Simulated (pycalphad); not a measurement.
Source of the numbers: pycalphad with the COST 507 light-alloy database (1999); pressure 1 atm. The database dates from 1999; later assessments differ in places, in temperatures and in the compounds included. Amounts are mole fractions of atoms.

Give the equilibrium state of Zn-0.24Sn (at.%) at 640 K.


```
T = 640.00 K, P = 101325 Pa, N = 1 mol of atoms
G = -30551 J/mol, H = 9339 J/mol, S = 62.33 J/(mol K)  (SER reference)
chemical potentials (J/mol): Zn -30522, Sn -42467
phase             fraction      x(Zn)      x(Sn)
HCP_ZN              0.9989     0.9979     0.0021
LIQUID              0.0011     0.7251     0.2749
```

Give the equilibrium state of Zn-0.24Sn (at.%) at 420 K.


```
T = 420.00 K, P = 101325 Pa, N = 1 mol of atoms
G = -18062 J/mol, H = 3164 J/mol, S = 50.54 J/(mol K)  (SER reference)
chemical potentials (J/mol): Zn -18053, Sn -22120
phase             fraction      x(Zn)      x(Sn)
HCP_ZN              0.9977     0.9999   0.000147
BCT_A5              0.0023     0.0043     0.9957
```

HCP_ZN is hcp (Zn); BCT_A5 is bct (Sn).
